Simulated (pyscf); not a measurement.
Thermochemistry of product channels of F–BH–F + H₂C=CH₂ on the singlet surface, in kcal/mol, from ωB97M-D3(BJ)/def2-TZVP energies (ideal gas, 1 atm, RRHO with modes under 100 cm⁻¹ raised to 100, one conformer, R ln 2 for chiral ones without a mode under 150 cm⁻¹). PySCF, gas phase, ωB97X-D3(BJ)/def2-SVP geometries.

```json
[
 {"products": "HF + H₂C=CH–BH–F", "ΔE": "+33.3", "ΔH(298 K)": "+32.7", "ΔG(600 K)": "+32.8", "ΔG(900 K)": "+32.3"},
 {"products": "H₃C–CH₂–B(F)–F", "ΔE": "-37.2", "ΔH(298 K)": "-34.1", "ΔG(600 K)": "-13.3", "ΔG(900 K)": "-3.3"},
 {"products": "H₂C=CH–B(F)–F + H₂", "ΔE": "-0.2", "ΔH(298 K)": "-3.5", "ΔG(600 K)": "-0.2", "ΔG(900 K)": "+0.4"}
]
```

The channel to H₃C–CH₂–B(F)–F turns unfavourable between 298 and 1200 K (ΔG from -23.7 kcal/mol to +6.4 kcal/mol).

These are energies of the channels, which say nothing of barriers.
